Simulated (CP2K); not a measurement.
Band structure of SrSi2Ag2 (P1, 5 atoms in the cell).

```xyz
5
Lattice="6.1021 0.0000 0.0000 2.9532 5.3399 0.0000 -4.5276 -2.6700 3.0996" Properties=species:S:1:pos:R:3 pbc="T T T"
Sr    -0.0371     0.0069    -0.0031
Si     5.5653     3.2616     0.0475
Si     3.5443     2.0695     0.0339
Ag     3.0025    -0.0036     1.5047
Ag     1.5079     2.6755     1.5167
```

Level of theory: PBEsol, GPW, DZVP-MOLOPT-SR-GTH basis, GTH-PBE potentials (GTH_POTENTIALS) run with CP2K.

Settings: CUTOFF = 500 Ry; REL_CUTOFF = 50 Ry; SMEAR/METHOD = FERMI_DIRAC; ELECTRONIC_TEMPERATURE = 580.23 K; KPOINTS/SCHEME = MONKHORST-PACK 4 4 6; GAMMA_CENTERED = T; XC_FUNCTIONAL = PBE:PBESOL; Sr/BASIS_SET = DZVP-MOLOPT-SR-GTH-q10; Sr/POTENTIAL = GTH-PBE-q10; Si/BASIS_SET = DZVP-MOLOPT-SR-GTH-q4; Si/POTENTIAL = GTH-PBE-q4; Ag/BASIS_SET = DZVP-MOLOPT-SR-GTH-q11; Ag/POTENTIAL = GTH-PBE-q11; METHOD = GPW.

The starting cell comes from a database of computed structures (which also holds hypothetical and non-ambient phases and stackings), without a prior relaxation at this level. Its atoms were displaced at random from the sites of space group no. 139. Values carry the incompleteness of an atom-centred basis. The potentials were made for another functional than the one used.

Levels in eV from the Fermi level, bands 17 to 22:
```json
[
 {"point": "Γ", "17": "-3.47", "18": "-0.83", "19": "-0.81", "20": "0.56", "21": "0.70", "22": "1.01"},
 {"point": "X", "17": "-2.74", "18": "-2.39", "19": "-2.06", "20": "-1.95", "21": "-0.78", "22": "2.59"},
 {"point": "Y", "17": "-2.85", "18": "-2.36", "19": "-1.80", "20": "-1.55", "21": "-0.58", "22": "2.58"},
 {"point": "S", "17": "-4.31", "18": "-0.86", "19": "-0.77", "20": "-0.51", "21": "2.30", "22": "2.55"},
 {"point": "Z", "17": "-1.28", "18": "-1.26", "19": "-0.07", "20": "0.74", "21": "2.51", "22": "2.65"},
 {"point": "S1", "17": "-4.31", "18": "-0.86", "19": "-0.77", "20": "-0.51", "21": "2.30", "22": "2.55"},
 {"point": "N", "17": "-3.59", "18": "-2.62", "19": "-0.67", "20": "0.69", "21": "1.64", "22": "1.88"},
 {"point": "P", "17": "-2.46", "18": "-2.34", "19": "-2.28", "20": "-1.38", "21": "-1.30", "22": "1.86"},
 {"point": "Y1", "17": "-2.86", "18": "-2.36", "19": "-1.80", "20": "-1.56", "21": "-0.57", "22": "2.57"}
]
```

Bands cross the Fermi level along this path, so the cell is metallic at this level.

Higher empty bands are left out: an atom-centred basis made for the valence describes them poorly.
